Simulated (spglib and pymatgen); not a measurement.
## CsHSO4: one structure

The cell below is in an arbitrary setting: basis, origin, orientation and order of atoms are not standard.

```
CsHSO4
1.0
    5.41631     8.23736     6.10200
    1.26335     7.13681    -0.84771
   -5.46513    -0.18795    -1.22208
Cs H O S
2 2 8 2
Direct
  0.27767   0.01994   0.95543
  0.77767   0.95050   0.48313
  0.02767   0.98522   0.21928
  0.52767   0.48522   0.71928
  0.57093   0.55881   0.64020
  0.77767   0.53393   0.18730
  0.77767   0.62444   0.78188
  0.07093   0.82511   0.38488
  0.27767   0.43651   0.25126
  0.27767   0.34600   0.65668
  0.48441   0.41163   0.79836
  0.98441   0.14533   0.05368
  0.77767   0.47588   0.92364
  0.27767   0.49456   0.51492
```

Find the space group, the conventional cell and the occupied Wyckoff positions.

Monoclinic, point group 2/m, Pearson symbol mP14; the primitive cell holds 14 atoms. Sites, in one of the equivalent choices of origin:

Space group P2₁/m (No. 11); a = 5.603 Å, b = 5.946 Å, c = 7.297 Å, α = γ = 90.00°, β = 100.16°

```json
[
 {"atom": "Cs", "site": "2e", "symmetry": "m", "x": "0.0138", "y": "0.2500", "z": "0.7153"},
 {"atom": "H", "site": "2b", "symmetry": "-1", "x": "0.5000", "y": "0.0000", "z": "0.0000"},
 {"atom": "S", "site": "2e", "symmetry": "m", "x": "0.4544", "y": "0.2500", "z": "0.2407"},
 {"atom": "O", "site": "4f", "symmetry": "1", "x": "0.3777", "y": "0.0433", "z": "0.1168"},
 {"atom": "O", "site": "2e", "symmetry": "m", "x": "0.3126", "y": "0.2500", "z": "0.3892"},
 {"atom": "O", "site": "2e", "symmetry": "m", "x": "0.7180", "y": "0.2500", "z": "0.2987"}
]
```

The structure is the DFT-relaxed one (GGA, GGA+U or r2SCAN) of Materials Project entry mp-557752. (spglib and pymatgen; tolerance 0.01 Å.)
